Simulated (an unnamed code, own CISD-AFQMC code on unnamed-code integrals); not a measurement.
HFGe, SMILES `[F][GeH]` (excited triplet) (charge 0, multiplicity 3). This triplet is an excited state, 1.89 eV above the relaxed singlet at the level composite: frozen-core CCSD(T) with HF/cc-pVQZ and the correlation energy extrapolated as X^-3 from cc-pVTZ and cc-pVQZ, plus CCSDT(Q) minus CCSD(T) in cc-pVDZ // PBE0-D3(BJ)/def2-TZVP (unnamed code).

Cartesian coordinates (Å):
SMILES: [GeH][F]
```xyz
3

F      1.4218    -0.2667     0.0000
Ge    -0.0893     0.6060     0.0000
H     -1.3325    -0.3393     0.0000
```
Charge 0, spin multiplicity 3.

Frozen-core correlation energies in cc-pVDZ at a geometry from PBE0-D3(BJ)/def2-TZVP, on an HF energy of -2175.31252 Ha (<S^2> = 2.01). Wave-function levels are from the unnamed code, the walk from an own CISD-AFQMC code on the unnamed code integrals (time step 0.005/Ha, trial state from CCSD amplitudes, largest double 0.05).

```
level     correlation energy (mHa)
--------  ------------------------
MP2                         -266.8
CCSD                        -281.4
CCSD(T)                     -287.3
CCSDT(Q)                    -288.6
```

Problem. What correlation energy does phaseless AFQMC give, and where does it lie among these levels?

Solution. -288.8 ± 0.3 mHa (one standard error). AFQMC minus each level: MP2 -21.9 mHa, CCSD -7.4 mHa, CCSD(T) -1.4 mHa, CCSDT(Q) -0.2 mHa.
